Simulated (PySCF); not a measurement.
Gas-phase reaction: 2 SiH2F + 2 C3H6 (propylene) = Si + Si(CH3)4 + 2 CH2F

Method: PySCF energies (xtb for GFN2) plus ideal-gas RRHO corrections (1 bar). † marks an energy on the PBE0/def2-TZVP geometry and frequencies; other levels use their own. MP2 and CCSD(T) freeze the core. 6-31G* has spherical d functions here. Open shells (unrestricted): SiH2F (multiplicity 2), Si (multiplicity 3), CH2F (multiplicity 2); the rest are closed-shell singlets. GFN2 has no spin-polarisation term. Spin-orbit splitting is ignored; it lowers the true energy and changes the entropy of Si. B3LYP is the form with VWN-RPA correlation. SiH2F, CH2F: computed as isolated molecules; such fragments, hydroxides, amides, oligomers or adducts are transient or little studied in the gas. MP2 isn't extrapolated to the basis-set limit. CCSD(T) isn't extrapolated to the basis-set limit.

```csv
level,"ΔH°(298 K), kJ"
B3LYP/6-31G*,(withheld)
CCSD(T)/def2-SVP†,452
GFN2-xTB,(withheld)
HF/def2-TZVP†,419
M06-2X/def2-TZVP†,(withheld)
MP2/def2-TZVPP†,503
PBE/def2-TZVP†,(withheld)
PBE0/def2-SVP†,427
PBE0/def2-TZVP,466
r2SCAN/def2-TZVP†,472
LDA/def2-TZVP†,510
```

Problem. What belongs in the gaps?

Solution. 
- B3LYP/6-31G*, ΔH°(298 K), kJ: 471
- GFN2-xTB, ΔH°(298 K), kJ: 802
- M06-2X/def2-TZVP†, ΔH°(298 K), kJ: 503
- PBE/def2-TZVP†, ΔH°(298 K), kJ: 483
